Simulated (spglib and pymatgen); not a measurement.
# SmAlPt in Pnma

```cif
data_Al4Pt4Sm4
_chemical_formula_sum 'Sm4 Al4 Pt4'
_space_group_name_H-M_alt 'Pnma'
_space_group_IT_number 62
_space_group_name_Hall '-P 2ac 2n'
_cell_length_a 7.07936
_cell_length_b 4.44507
_cell_length_c 7.76356
_cell_angle_alpha 90.000
_cell_angle_beta 90.000
_cell_angle_gamma 90.000
loop_
_atom_site_label
_atom_site_type_symbol
_atom_site_symmetry_multiplicity
_atom_site_Wyckoff_symbol
_atom_site_fract_x
_atom_site_fract_y
_atom_site_fract_z
_atom_site_occupancy
Sm1 Sm 4 c 0.02823 0.25000 0.68235 1
Al1 Al 4 c 0.14414 0.25000 0.06663 1
Pt1 Pt 4 c 0.27968 0.25000 0.38771 1
```

### Question
Do the factor-group analysis of the Γ-point phonons.

### Answer
Point group mmm, 12 atoms in the primitive cell, 36 modes. Γ = 6Ag + 3B1g + 6B2g + 3B3g + 3Au + 6B1u + 3B2u + 6B3u. Acoustic: B1u + B2u + B3u. IR active: 5B1u + 2B2u + 5B3u. Raman active: 6Ag + 3B1g + 6B2g + 3B3g. Silent: 3Au. (Labels as in phonopy's character tables, standard setting.)

Structure: Materials Project mp-1103450, relaxed with DFT. Worked out with spglib and pymatgen to 0.01 Å.
